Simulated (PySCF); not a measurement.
Vertical excitations of a molecule C2H3BF2O from PySCF 2.14.0 with TDA-PBE/def2-SVPD, as energy in eV (oscillator strength): 6.21 (0.009), 6.73 (0.002), 7.19 (0.025), 7.45 (0.011), 7.76 (0.012), 7.87 (0.032), 7.90 (0.008), 8.02 (0.005), 8.37 (0.007), 8.46 (0.001). Lowest triplet (TDA): 5.44 eV. The structure is a stationary point at B3LYP-D3(BJ)/def2-SVP. The values are those of a single conformer.

Problem. Pick the molecule that these values belong to.
(A) CC(=O)B(F)F
(B) FB1OC[C@H]1F
(C) C=C(F)B(O)F
(D) OB(F)/C=C/F

Solution. B, FB1OC[C@H]1F
